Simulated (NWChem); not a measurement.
# C$_{4}$H$_{6}$OS; SMILES C/C=C1/OCS1

```xyz
12

C      0.3361    -2.5483    -0.0022
C     -0.6927    -1.4682    -0.0012
C     -0.4039    -0.1685    -0.0004
O     -1.2693     0.8900     0.0000
C     -0.3106     1.9280     0.0033
S      1.1114     0.7664     0.0003
H      0.2404    -3.2046     0.8791
H      1.3570    -2.1349     0.0056
H      0.2501    -3.1943    -0.8922
H     -1.7558    -1.7286    -0.0016
H     -0.3723     2.5545    -0.9009
H     -0.3723     2.5488     0.9115
```
Atoms are numbered in this order, from 1.

All runs: NWChem. All runs use the structure optimised with PBE0/def2-SVP. Level: PBE0/def2-SVP with SMD (1 M gas to 1 M solution), gas-phase geometry.

For solvent water:

```
Property                                     Result
-------------------------------------------  ------
solvation free energy (kcal/mol)               -1.7
cavity-dispersion-structure term (kcal/mol)     3.3
dipole in solution (D)                         1.33
```

Problem. Estimate the same quantities for solvent toluene.

Solution. The solvation free energy (kcal/mol) is -4.5. The cavity-dispersion-structure term (kcal/mol) is -2.2 and the dipole in solution (D) comes out as 1.16.
